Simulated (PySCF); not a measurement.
Gas-phase reaction: GeO2 + GeF4 → Ge2O2 + 4 F

Energies from PySCF (xtb for GFN2), thermal terms from the rigid-rotor harmonic-oscillator model, ideal gas at 1 bar. † marks an energy on the PBE0/def2-TZVP geometry and frequencies; other levels use their own. MP2 freezes the core. 6-31G* has spherical d functions here. Open shells (unrestricted): F (multiplicity 2, electronic degeneracy 6); the rest are closed-shell singlets. GFN2 has no spin-polarisation term. Spin-orbit splitting is ignored; it lowers the true energy and changes the entropy of F. B3LYP is the form with VWN-RPA correlation. Ge: all electrons, no relativistic terms. GeO2, Ge2O2: computed as isolated molecules; such fragments, hydroxides, amides, oligomers or adducts are transient or little studied in the gas. MP2 isn't extrapolated to the basis-set limit; its ΔH°(298 K) is 1363.8 kJ in def2-SVP and 1445.0 kJ in def2-TZVPP. The harmonic model lacks anharmonicity and excited electronic states, which grow with temperature; levels with a mode under 35 cm⁻¹ are left out.

| level | ΔE electronic, kJ | ΔH°(298 K), kJ | ΔS°(298 K), J/K | ΔG°(2500 K), kJ |
|---|---|---|---|---|
| B3LYP/6-31G* | 1264 | 1252 | 391 | 256 |
| BLYP/def2-TZVP† | 1347 | 1335 | 392 | 337 |
| GFN2-xTB | 1163 | 1153 | 379 | 195 |
| MP2/def2-SVP† | 1377 | 1364 | 392 | 366 |
| MP2/def2-TZVPP† | 1458 | 1445 | 392 | 447 |
| PBE/def2-TZVP† | 1400 | 1388 | 392 | 390 |
| PBE0/def2-QZVP† | 1298 | 1285 | 392 | 287 |
| PBE0/def2-SVP† | 1263 | 1251 | 392 | 253 |
| r2SCAN/def2-TZVP† | 1353 | 1341 | 392 | 343 |
| LDA/def2-TZVP† | 1652 | 1639 | 392 | 641 |
ΔH° is lowest at GFN2-xTB and highest at LDA/def2-TZVP†. No reference value is set beside these.
